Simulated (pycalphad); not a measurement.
Phase fractions of Mg-34.77Zn (wt.%)

Source of the numbers: pycalphad with the COST 507 light-alloy database (1999); pressure 1 atm. These are 1990s assessments: newer ones move some temperatures and phases. Phase fractions are per mole of atoms.

```
T (°C)  liquid    hcp  MG7ZN3   MGZN
------  ------  -----  ------  -----
502      1.000      -       -      -
477      0.875  0.125       -      -
452      0.772  0.228       -      -
427      0.693  0.307       -      -
402      0.630  0.370       -      -
377      0.579  0.421       -      -
352      0.538  0.462       -      -
327          -  0.457   0.543      -
302          -  0.715       -  0.285
277          -  0.710       -  0.290
252          -  0.706       -  0.294
227          -  0.702       -  0.298
202          -  0.698       -  0.302
177          -  0.695       -  0.305
152          -  0.692       -  0.308
127          -  0.690       -  0.310
102          -  0.688       -  0.312
77           -  0.686       -  0.314
```

Database names, with the compositions (at.%) that they take in these runs: MG7ZN3: Mg 72 Zn 28; MGZN: Zn 52 Mg 48.
